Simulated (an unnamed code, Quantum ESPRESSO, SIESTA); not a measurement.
## LaAlNi4 (P1, 6 atoms in the cell) computed with different codes at matched settings

Self-consistent single point, at a second geometry (lattice scaled by 0.98). First geometry:

```
CELL_PARAMETERS angstrom
      2.57526    -4.22438     0.00000
      2.57526     4.22438     0.00000
      0.00000     0.00000     4.02643
ATOMIC_POSITIONS crystal
  La 0.49993 0.50158 0.99570
  Al 0.00249 0.99950 0.50982
  Ni 0.17181 0.84093 0.00498
  Ni 0.82534 0.17094 0.99578
  Ni 0.00337 0.49930 0.50045
  Ni 0.49706 0.98776 0.49328
```

Shared settings, as the unnamed code writes them: kpoints.mp_grid.grid = 4 4 4; scf.occupations.method = gaussian; scf.occupations.width = 0.2 eV. Potentials and cutoffs stand in the table.

| code | model | ΔF from the first geometry (meV/atom) | pressure (GPa) | largest force (eV/Å) | cutoff |
|---|---|---|---|---|---|
| SIESTA | GGA PBEsol, numerical atomic orbitals DZP, PseudoDojo PBEsol standard norm-conserving potentials (rewritten from UPF to PSML) | 18.8 | 8.32 | 0.474 | grid 300 Ry |
| Quantum ESPRESSO | PBEsol, GBRV 1.5 ultrasoft (PBESOL) pseudopotentials | 12.4 | 6.99 | 0.491 | 50 Ry |
| unnamed code | PBEsol, default PAW files made with PBE | 11.3 | 6.80 | 0.488 | default |

Size of the force on each atom (eV/Å): Sizes of forces hide their directions.

```tsv
code	La1	Al2	Ni3	Ni4	Ni5	Ni6
SIESTA	0.118	0.474	0.422	0.306	0.127	0.417
Quantum ESPRESSO	0.131	0.491	0.367	0.303	0.115	0.388
unnamed code	0.130	0.488	0.371	0.295	0.114	0.386
```

On the unnamed code's run: spin polarisation is off.

The spread over the programs that give each value: ΔF from the first geometry within 7.5 meV/atom; pressure within 1.52 GPa; largest force within 0.017 eV/Å.

SIESTA uses small atom-centred bases, whose incompleteness enters pressures, forces and empty levels differently from a plane-wave cutoff. The unnamed code's pressure is given at a fixed set of plane waves, as the other plane-wave codes print theirs; with its correction for the finite basis it is 6.84 GPa. In the pressure, SIESTA (by 1.42) lies more than 1 GPa from the median of the plane-wave programs.

The shared mesh is coarse (it stands for a supercell whose shortest vector is 16 Å), so the values are not converged in it.

The starting cell comes from a database of computed structures (which also holds hypothetical and non-ambient phases and stackings), without a prior relaxation at this level. Its atoms were displaced at random from the sites of space group no. 65. For this run, on top of that: lattice scaled by 0.98.

Left out of this page: CP2K (unsound by tests on forces, stress, charge or solver warnings).

Keys are those of the unnamed code.
